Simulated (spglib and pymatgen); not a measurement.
```yaml
crystal:
  lattice:
    - [-2.04846, 2.04846, 6.31634]
    - [2.04846, -2.04846, 6.31634]
    - [2.04846, 2.04846, -6.31634]
  atoms:
    - { symbol: La, position: [0.65153, 0.65153, 0.00000] }
    - { symbol: La, position: [0.34847, 0.34847, 0.00000] }
    - { symbol: Pd, position: [0.00000, 0.00000, 0.00000] }
    - { symbol: O, position: [0.75000, 0.25000, 0.50000] }
    - { symbol: O, position: [0.25000, 0.75000, 0.50000] }
    - { symbol: O, position: [0.50000, 0.00000, 0.50000] }
    - { symbol: O, position: [0.00000, 0.50000, 0.50000] }
```

Convert this structure to an XYZ file.


```xyz
7
Lattice="-2.0485 2.0485 6.3163 2.0485 -2.0485 6.3163 2.0485 2.0485 -6.3163" Properties=species:S:1:pos:R:3 pbc="T T T"
La     0.0000     0.0000     8.2306
La     0.0000     0.0000     4.4021
Pd     0.0000     0.0000     0.0000
O      0.0000     2.0485     3.1582
O      2.0485     0.0000     3.1582
O      0.0000     2.0485     0.0000
O      2.0485     0.0000     0.0000
```

Coordinates from mp-8672 of the Materials Project (computed, not measured). Analysis: spglib and pymatgen, 0.01 Å.
